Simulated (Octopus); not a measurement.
The reference state is spin-unrestricted; its multiplicity was set to 3.

```xyz
1

Pb     0.0000     0.0000     0.0000
```
Charge 0, spin multiplicity 3.


All numbers are Octopus results at the level LDA (grid spacing 0.25 Å, spheres of 4.5 Å around the atoms; valence-only HGH without core correction for Pb), not measurements. Spin-orbit coupling is left out. One setting is varied; the rest stays.

```tsv
Radius (Å)	total energy (eV)	ε(HOMO) (eV)	grid points
2	-78.75	6.069	2109
2.5	-90.62	-0.031	4169
3	-94.00	-2.304	7153
3.5	-95.11	-3.280	11513
4.5	-95.61	-3.897	24405
5.5	-95.68	-4.027	44473
6.5	-95.69	-4.052	73525
```
